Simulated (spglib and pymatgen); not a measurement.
Space group Cm (No. 8); a = 7.6176 Å, b = 7.5625 Å, c = 6.2576 Å, α = γ = 90.00°, β = 124.55°

```tsv
atom	site	symmetry	x	y	z
Na	4b	1	0.0068	0.2303	0.5105
Na	2a	m	0.4900	0.0000	0.9622
Zr	2a	m	0.4516	0.5000	0.9711
F	2a	m	0.1538	0.0000	0.8492
F	4b	1	0.3718	0.2677	0.7610
F	4b	1	0.1514	0.1838	0.2458
F	2a	m	0.1203	0.5000	0.7151
F	2a	m	0.3493	0.5000	0.2179
```

Task: Treat the ions as point charges Na +1, Zr +4, F -1: what are the Madelung potentials and the lattice sum per formula unit?

Result: Ewald energy -132.14 eV per Na3ZrF7 (-12750 kJ/mol). Potentials: Na (4b) -12.34 V, Na (2a) -12.21 V, Zr (2a) -35.53 V, F (2a at 0.154, 0.000, 0.849) 12.37 V, F (4b at 0.372, 0.268, 0.761) 12.21 V, F (4b at 0.151, 0.184, 0.246) 11.81 V, F (2a at 0.120, 0.500, 0.715) 12.29 V, F (2a at 0.349, 0.500, 0.218) 12.58 V (zero of potential: the cell average). This is the point-charge term alone, without repulsion, polarisation or covalency.

Structure: Materials Project mp-36225, relaxed with DFT. By spglib and pymatgen, symprec 0.01 Å.
